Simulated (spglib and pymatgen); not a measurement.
Space group I4/mmm (No. 139); a = 4.448 Å, b = 4.448 Å, c = 10.396 Å, α = 90.00°, β = 90.00°, γ = 90.00°

```tsv
atom	site	symmetry	x	y	z
Ce	2a	4/mmm	0.0000	0.0000	0.0000
Ge	4e	4mm	0.0000	0.0000	0.3825
Au	4d	-4m2	0.0000	0.5000	0.2500
```

### Question
List all atoms of the conventional cell.

### Answer
10 atoms, in fractional coordinates:

```
atom       x       y       z
----  ------  ------  ------
Ce    0.0000  0.0000  0.0000
Ce    0.5000  0.5000  0.5000
Ge    0.0000  0.0000  0.3825
Ge    0.0000  0.0000  0.6175
Ge    0.5000  0.5000  0.1175
Ge    0.5000  0.5000  0.8825
Au    0.0000  0.5000  0.2500
Au    0.0000  0.5000  0.7500
Au    0.5000  0.0000  0.2500
Au    0.5000  0.0000  0.7500
```

Coordinates from mp-1068908 of the Materials Project (computed, not measured). Worked out with spglib and pymatgen to 0.01 Å.
